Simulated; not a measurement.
**Uncharged defects in AlRu (CsCl type)**

Each row is a formation energy against the perfect crystal and the reservoirs in brackets; V_X is an empty X site, X_Y an X atom on a Y site, X_i an atom off the sites. Values in eV.

Plane-wave PAW calculations with the program, its default PAW set, cutoff 420 eV, 500 eV for r2SCAN. The structures are at rest with PBE, within the held lattices; other levels are single points on them. Neutral cells; Fermi-Dirac smearing of at most 0.10 eV in the solids, energies taken to zero width. The lattices are those relaxed with PBE, so at other levels the solids can be strained, which adds to the spread. Larger cells are relaxed from a start prepared with the learned potential CHGNet, on a coarser mesh till forces fall under 0.03 eV/Å, which some starts already meet. A dispersion term (D3(BJ), or D4 for r2SCAN) was computed beside these levels and is taken off wherever the name lacks it. The PAW files were made for PBE and serve at the other functionals too. Space groups of crystals are read within 0.01 Å. Nuclei at rest; no vibrational terms. Cells are local rest points, mostly with their start's symmetry. No correction for cell size. Mesh and cell size may move defect energies by 0.1 eV or more. The value holds for the reservoirs listed; other chemical potentials shift it. For some rows a cell is symmetric and got no random move, so less symmetric positions weren't tried.

```json
[
 {"system": "Ru_Al (54 sites; Al (fcc); Ru (hcp)); AlRu: no spin", "PBE": "2.24", "r2SCAN": "2.34", "PBEsol": "2.23", "RPBE": "2.23", "LDA": "2.26"},
 {"system": "Al_Ru (54 sites; Ru (hcp); Al (fcc)); AlRu: no spin", "PBE": "0.20", "r2SCAN": "-0.02", "PBEsol": "0.08", "RPBE": "0.26", "LDA": "-0.01"},
 {"system": "V_Al (54 sites; V_Al amid 8 Ru; Al (fcc)); AlRu: no spin", "PBE": "4.44", "r2SCAN": "4.97", "PBEsol": "4.91", "RPBE": "?", "LDA": "5.15"},
 {"system": "V_Ru (54 sites; V_Ru amid 8 Al; Ru (hcp)); AlRu: no spin", "PBE": "1.79", "r2SCAN": "2.02", "PBEsol": "1.96", "RPBE": "1.70", "LDA": "2.01"}
]
```

### Question
What belongs in the gaps?

### Answer

- V_Al (54 sites; V_Al amid 8 Ru; Al (fcc)); AlRu: no spin, RPBE: 4.21
